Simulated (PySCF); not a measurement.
Gas-phase reaction: 3 Si2H5 + 2 SiCl4 → 3 SiCl + 5 SiH3Cl

Energies from PySCF, thermal terms from the rigid-rotor harmonic-oscillator model, ideal gas at 1 bar. † marks an energy on the PBE0/def2-TZVP geometry and frequencies. CCSD(T) freezes the core. Open shells (unrestricted): Si2H5 (multiplicity 2), SiCl (multiplicity 2); the rest are closed-shell singlets. Spin-orbit splitting is ignored; it lowers the true energy and changes the entropy of SiCl. B3LYP is the form with VWN-RPA correlation. Si2H5: computed as isolated molecules; such fragments, hydroxides, amides, oligomers or adducts are transient or little studied in the gas. CCSD(T) isn't extrapolated to the basis-set limit.

B3LYP/def2-TZVP† gives ΔH°(298 K) = 315 kJ.

What do CCSD(T)/def2-SVP†, M06-2X/def2-TZVP†, ωB97M-V/def2-TZVP† give?

CCSD(T)/def2-SVP†: 370 kJ; M06-2X/def2-TZVP†: 379 kJ; ωB97M-V/def2-TZVP†: 377 kJ. For scale, ΔH°(298 K) is 315 kJ at this level, 377 kJ at ωB97M-V/def2-TZVP†, and runs from 45 to 525 kJ over the 20 levels computed.
